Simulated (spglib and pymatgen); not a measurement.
## Tm₂O₃: one structure

```cif
data_O48Tm32
_chemical_formula_sum 'Tm32 O48'
_space_group_name_H-M_alt 'Ia-3'
_space_group_IT_number 206
_space_group_name_Hall '-I 2b 2c 3'
_cell_length_a 10.38596
_cell_length_b 10.38596
_cell_length_c 10.38596
_cell_angle_alpha 90.000
_cell_angle_beta 90.000
_cell_angle_gamma 90.000
loop_
_atom_site_label
_atom_site_type_symbol
_atom_site_symmetry_multiplicity
_atom_site_Wyckoff_symbol
_atom_site_fract_x
_atom_site_fract_y
_atom_site_fract_z
_atom_site_occupancy
Tm1 Tm 8 b 0.25000 0.25000 0.25000 1
Tm2 Tm 24 d 0.00000 0.25000 0.46701 1
O1 O 48 e 0.10857 0.34796 0.12031 1
```

Task: List the strongest reflections for Cu Kα radiation (λ = 1.54184 Å).

Result: Simulated powder pattern, Cu Kα, λ = 1.54184 Å (kinematic, ideal powder, no thermal factors, no anomalous dispersion; the 30 strongest lines at most, above 1 %, up to 2θ = 90°):

| 2θ (°) | d (Å) | I/Imax (%) | hkl |
|---|---|---|---|
| 20.95 | 4.240 | 9.8 | (211) |
| 29.80 | 2.998 | 100 | (222) |
| 32.25 | 2.776 | 2.3 | (312)+(321) |
| 34.54 | 2.596 | 36 | (400) |
| 36.71 | 2.448 | 6.1 | (411) |
| 40.75 | 2.214 | 3.5 | (332) |
| 44.48 | 2.037 | 8.6 | (413)+(431) |
| 47.98 | 1.896 | 2.4 | (512)+(521) |
| 49.66 | 1.836 | 38 | (440) |
| 51.29 | 1.781 | 2.6 | (433) |
| 54.46 | 1.685 | 5.4 | (611)+(532) |
| 57.51 | 1.603 | 4.2 | (514)+(541) |
| 58.99 | 1.566 | 32 | (622) |
| 60.45 | 1.531 | 6.1 | (613)+(631) |
| 61.90 | 1.499 | 6.8 | (444) |
| 63.32 | 1.469 | 2.6 | (543)+(534) |
| 64.72 | 1.440 | 1.4 | (604)+(640) |
| 66.11 | 1.413 | 3.3 | (633)+(721) |
| 67.49 | 1.388 | 1.9 | (642)+(624) |
| 71.53 | 1.319 | 3.0 | (615)+(651) |
| 72.86 | 1.298 | 4.3 | (800) |
| 74.17 | 1.278 | 4.3 | (811)+(714) |
| 75.48 | 1.259 | 2.5 | (820)+(802) |
| 76.78 | 1.241 | 2.6 | (653)+(635) |
| 78.08 | 1.224 | 1.7 | (822)+(660) |
| 79.36 | 1.207 | 4.1 | (831)+(813) |
| 80.65 | 1.191 | 8.7 | (662) |
| 83.20 | 1.161 | 6.9 | (804)+(840) |
| 87.00 | 1.120 | 3.1 | (655)+(716) |
| 89.53 | 1.095 | 3.1 | (815)+(851) |

Coordinates from mp-1767 of the Materials Project (computed, not measured). Analysis: spglib and pymatgen, 0.01 Å.
